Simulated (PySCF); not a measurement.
Gas-phase reaction: 3 C3H6 (propylene) ⇌ C6H6 + 3 CH4

Computed with PySCF (xtb for GFN2) and rigid-rotor harmonic-oscillator thermochemistry at 1 bar. The comparison is the NASA 1993 polynomial table, which mixes measured and estimated data. † marks an energy on the PBE0/def2-TZVP geometry and frequencies; other levels use their own. MP2 freezes the core. All species are closed-shell singlets. MP2 isn't extrapolated to the basis-set limit; its ΔH°(298 K) is -234.6 kJ in def2-SVP and -234.6 kJ in def2-TZVPP. The harmonic model lacks anharmonicity and excited electronic states, which grow with temperature; levels with a mode under 35 cm⁻¹ are left out. Internal rotation in C3H6 (propylene) is treated as a harmonic vibration of one conformer, which makes the entropy rough.

```tsv
level	ΔH°(298 K), kJ	minus table	ΔG°(1000 K), kJ
table	-200.1	-	-225.1
GFN2-xTB	-208.9	-8.8	-233.2
MP2/def2-TZVPP†	-234.6	-34.5	-263.5
PBE/def2-SVP	-212.2	-12.1	-239.2
PBE/def2-TZVP†	-211.2	-11.1	-240.1
ωB97M-V/def2-TZVP†	-201.4	-1.3	-230.3
```
